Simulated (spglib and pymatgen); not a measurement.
## ZrTlCuSe$_{3}$: a form to analyse

```
ZrTlCuSe3
1.0
    1.93597    -7.35122     0.00000
    1.93597     7.35122     0.00000
    0.00000     0.00000    10.17955
Zr Tl Cu Se
2 2 2 6
Direct
  0.00000   0.00000   0.50000
  0.00000   0.00000   0.00000
  0.74983   0.25017   0.25000
  0.25017   0.74983   0.75000
  0.53505   0.46495   0.75000
  0.46495   0.53505   0.25000
  0.37527   0.62473   0.05238
  0.62473   0.37527   0.94762
  0.62473   0.37527   0.55238
  0.37527   0.62473   0.44762
  0.93355   0.06645   0.75000
  0.06645   0.93355   0.25000
```

Problem. Give the reciprocal lattice vectors (with 2π) and the volume of the Brillouin zone.

Solution. rows in 1/Å:
```
 1.6227  -0.4274   0.0000
 1.6227   0.4274   0.0000
 0.0000   0.0000   0.6172
```

Zone volume 0.8561 Å⁻³.

Problem. Reduce the Γ-centred 6×6×3 Monkhorst–Pack mesh by symmetry and time reversal: how many points are left?

Solution. 26 of 108.

Coordinates from mp-7050 of the Materials Project (computed, not measured). (spglib and pymatgen; tolerance 0.01 Å.)
